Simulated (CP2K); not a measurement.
A self-consistent single point of BaF2 (Fm-3m, 3 atoms in the cell) with CP2K.

Method of the run: LDA (Pade form), GPW, DZVP-MOLOPT-SR-GTH basis, GTH-PADE potentials (GTH_POTENTIALS) (CP2K).

```yaml
crystal:
  lattice:
    - [4.46389, 0.00000, 0.00000]
    - [2.23194, 3.86584, 0.00000]
    - [2.23194, 1.28861, 3.64475]
  atoms:
    - { symbol: Ba, position: [0.00000, 0.00000, 0.00000] }
    - { symbol: F, position: [0.25000, 0.25000, 0.25000] }
    - { symbol: F, position: [0.75000, 0.75000, 0.75000] }
```

Reference input (self-consistent single point, DFT PBE, GPW, DZVP-MOLOPT-SR-GTH basis, GTH-PBE potentials (GTH_POTENTIALS)): CUTOFF = 550 Ry; REL_CUTOFF = 50 Ry; KPOINTS/SCHEME = MONKHORST-PACK 5 5 5; XC_FUNCTIONAL = PBE; Ba/BASIS_SET = DZVP-MOLOPT-SR-GTH; Ba/POTENTIAL = GTH-PBE-q10; F/BASIS_SET = DZVP-MOLOPT-SR-GTH; F/POTENTIAL = GTH-PBE-q7; METHOD = GPW; EPS_DEFAULT = 1e-11; NGRIDS = 5; SCF_GUESS = ATOMIC. This run's input differs from it in these lines:

```diff
@@ -39,3 +39,3 @@
     &XC
-      &XC_FUNCTIONAL PBE
+      &XC_FUNCTIONAL PADE
       &END XC_FUNCTIONAL
@@ -71,3 +71,3 @@
       BASIS_SET DZVP-MOLOPT-SR-GTH
-      POTENTIAL GTH-PBE-q10
+      POTENTIAL GTH-PADE-q10
     &END KIND
@@ -75,3 +75,3 @@
       BASIS_SET DZVP-MOLOPT-SR-GTH
-      POTENTIAL GTH-PBE-q7
+      POTENTIAL GTH-PADE-q7
     &END KIND
```

Log, with long lists cut:

```
 SCF WAVEFUNCTION OPTIMIZATION

  Step     Update method      Time    Convergence         Total energy    Change
     1 NoMix/Diag. 0.20E+00      -     1.84899629       -74.1908362294 -7.42E+01
     2 Broy./Diag. 0.20E+00      -     0.02563857       -71.5551568006  2.64E+00
     3 Broy./Diag. 0.20E+00      -     0.05820387       -73.0712092410 -1.52E+00
     4 Broy./Diag. 0.20E+00      -     0.01761013       -74.2755848927 -1.20E+00
     5 Broy./Diag. 0.20E+00      -     0.02159419       -73.7515464341  5.24E-01
     6 Broy./Diag. 0.20E+00      -     0.00396868       -74.2114650875 -4.60E-01
   [... 6 lines left out ...]
    13 Broy./Diag. 0.20E+00      -     0.00023947       -74.2332052935  7.50E-05
    14 Broy./Diag. 0.20E+00      -     0.00001518       -74.2330551817  1.50E-04
    15 Broy./Diag. 0.20E+00      -     0.00001648       -74.2330683191 -1.31E-05
    16 Broy./Diag. 0.20E+00      -     0.00000054       -74.2331140554 -4.57E-05
  *** SCF run converged in    16 steps ***

  Overlap energy of the core charge distribution:               0.00000000000000
  Self energy of the core charge distribution:               -178.74856871257276
  Core Hamiltonian energy:                                     45.85956516281733
  Hartree energy:                                              71.53500351798489
  Exchange-correlation energy:                                -12.87911402360964

  Total energy:                                               -74.23311405538020

 ENERGY| Total FORCE_EVAL ( QS ) energy [hartree]            -74.233136955354581

 FORCES| Atomic forces [hartree/bohr]
 FORCES|   Atom     x               y               z               |f|
 FORCES|      1 -2.49376848E-15 -3.24583868E-10 -1.50094933E-10   3.57607573E-10
   [... lines left out ...]

 STRESS| Analytical stress tensor [bar]
 STRESS|                        x                   y                   z
 STRESS|      x       -5.50994746592E+04  -1.13320775447E-02  -8.01290145834E-03
 STRESS|      y       -1.13320775447E-02  -5.50996370963E+04   7.01734585849E-02
 STRESS|      z       -8.01290145834E-03   7.01734585849E-02  -5.50997706482E+04
 STRESS| 1/3 Trace                                            -5.50996274679E+04
```

The run converged in 16 iterations. Against the reference run the pressure goes from -0.14 to -5.51 GPa and the gap on the mesh goes from 6.671 to 6.317 eV.

The starting cell comes from a database of computed structures (which also holds hypothetical and non-ambient phases and stackings), without a prior relaxation at this level. Its lattice was rescaled by a random factor within 2.5 % of one. Values carry the incompleteness of an atom-centred basis. With a pressure of about -6 GPa the cell is away from its equilibrium volume at this level.

Cost on one core of a shared machine: roughly 50 s.
